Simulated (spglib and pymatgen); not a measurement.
## MoS$_{2}$: a form to analyse

This cell was written in a non-standard basis with a shifted origin.

```
MoS2
1.0
   -1.59201     2.75744   -28.38732
   -1.59201     2.75744     0.00000
    4.77603    -2.75744   -28.38732
Mo S
3 6
Direct
  0.40555   0.19939   0.33343
  0.84406   0.76088   0.66677
  0.94923   0.65571   0.33343
  0.01755   0.58739   0.66677
  0.12272   0.48222   0.33343
  0.67057   0.93437   0.66677
  0.12687   0.47807   0.66677
  0.56125   0.04369   0.66677
  0.23206   0.37288   0.33343
```

### Question
What is the symmetry of this crystal? Give space group, standard cell and sites.

### Answer
Hexagonal, point group -6m2, Pearson symbol hP9; the primitive cell holds 9 atoms. Sites, in one of the equivalent choices of origin:

Space group P-6m2 (No. 187); a = 3.184 Å, b = 3.184 Å, c = 28.387 Å, α = 90.00°, β = 90.00°, γ = 120.00°

```
atom  site  symmetry       x       y       z
----  ----  --------  ------  ------  ------
Mo      1e      -6m2  0.6667  0.3333  0.0000
Mo      2h       3m.  0.3333  0.6667  0.2282
S       2h       3m.  0.3333  0.6667  0.0547
S       2i       3m.  0.6667  0.3333  0.1735
S       2i       3m.  0.6667  0.3333  0.2828
```

Coordinates from mp-1025874 of the Materials Project (computed, not measured). Worked out with spglib and pymatgen to 0.01 Å.
